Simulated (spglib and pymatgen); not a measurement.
## Sr$_{2}$SmNbO$_{6}$: one structure

Space group P2₁/c (No. 14); a = 5.894 Å, b = 6.036 Å, c = 10.249 Å, α = 90.00°, β = 124.84°, γ = 90.00°

```json
[
 {"atom": "Sr", "site": "4e", "symmetry": "1", "x": "0.2597", "y": "0.4564", "z": "0.2487"},
 {"atom": "Sm", "site": "2a", "symmetry": "-1", "x": "0.0000", "y": "0.0000", "z": "0.0000"},
 {"atom": "Nb", "site": "2d", "symmetry": "-1", "x": "0.5000", "y": "0.0000", "z": "0.5000"},
 {"atom": "O", "site": "4e", "symmetry": "1", "x": "0.3659", "y": "0.2241", "z": "0.0526"},
 {"atom": "O", "site": "4e", "symmetry": "1", "x": "0.1766", "y": "0.0330", "z": "0.2684"},
 {"atom": "O", "site": "4e", "symmetry": "1", "x": "0.2692", "y": "0.6901", "z": "0.0456"}
]
```

Question: Treat the ions as point charges Sr +2, Sm +3, Nb +5, O -2: what are the Madelung potentials and the lattice sum per formula unit?

Answer: Ewald energy -347.83 eV per Sr2SmNbO6 (-33560 kJ/mol). Potentials: Sr (4e) -19.86 V, Sm (2a) -30.82 V, Nb (2d) -50.71 V, O (4e at 0.366, 0.224, 0.053) 22.37 V, O (4e at 0.177, 0.033, 0.268) 22.59 V, O (4e at 0.269, 0.690, 0.046) 22.58 V (zero of potential: the cell average). This is the point-charge term alone, without repulsion, polarisation or covalency.

Coordinates from mp-8496 of the Materials Project (computed, not measured). Analysis: spglib and pymatgen, 0.01 Å.
